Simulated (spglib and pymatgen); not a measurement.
This cell was written in a non-standard basis with a shifted origin.

```
CELL_PARAMETERS angstrom
      9.06355     4.53177     4.53177
      4.53177     4.53177     0.00000
      4.53177     4.53177     9.06355
ATOMIC_POSITIONS crystal
  F  0.81833 0.50364 0.57845
  F  0.39141 0.93056 0.57845
  F  0.39141 0.50364 0.00537
  F  0.96449 0.93056 0.00537
  F  0.96449 0.35748 0.00537
  F  0.81833 0.07672 0.57845
  Fe 0.39141 0.71710 0.79191
  Rb 0.39141 0.96710 0.04191
  Rb 0.39141 0.46710 0.54191
  Rb 0.39141 0.21710 0.29191
```

**Question.** Reduce this cell to its standard setting and name the space group.

**Answer.** Cubic, point group m-3m, Pearson symbol cF40; the primitive cell holds 10 atoms. Sites, in one of the equivalent choices of origin:

Space group Fm-3m (No. 225); a = b = c = 9.064 Å, α = β = γ = 90.00°

| atom | site | symmetry | x | y | z |
|---|---|---|---|---|---|
| Rb | 8c | -43m | 0.2500 | 0.2500 | 0.2500 |
| Rb | 4b | m-3m | 0.5000 | 0.5000 | 0.5000 |
| Fe | 4a | m-3m | 0.0000 | 0.0000 | 0.0000 |
| F | 24e | 4m.m | 0.0000 | 0.0000 | 0.2135 |

Coordinates from mp-1113833 of the Materials Project (computed, not measured). Analysis: spglib and pymatgen, 0.01 Å.
